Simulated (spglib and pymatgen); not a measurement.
Space group Pbca (No. 61); a = 5.715 Å, b = 5.982 Å, c = 17.249 Å, α = β = γ = 90.00°

| atom | site | symmetry | x | y | z |
|---|---|---|---|---|---|
| Ag | 8c | 1 | 0.0220 | 0.2095 | 0.4625 |
| I | 8c | 1 | 0.0077 | 0.1852 | 0.1651 |
| O | 8c | 1 | 0.1354 | 0.0959 | 0.0719 |
| O | 8c | 1 | 0.2490 | 0.3428 | 0.2080 |
| O | 8c | 1 | 0.3399 | 0.4151 | 0.3806 |

Question: Do the factor-group analysis of the Γ-point phonons.

Answer: Point group mmm, 40 atoms in the primitive cell, 120 modes. Γ = 15Ag + 15B1g + 15B2g + 15B3g + 15Au + 15B1u + 15B2u + 15B3u. Acoustic: B1u + B2u + B3u. IR active: 14B1u + 14B2u + 14B3u. Raman active: 15Ag + 15B1g + 15B2g + 15B3g. Silent: 15Au. (Labels as in phonopy's character tables, standard setting.)

The structure is the DFT-relaxed one (GGA, GGA+U or r2SCAN) of Materials Project entry mp-1202188. By spglib and pymatgen, symprec 0.01 Å.
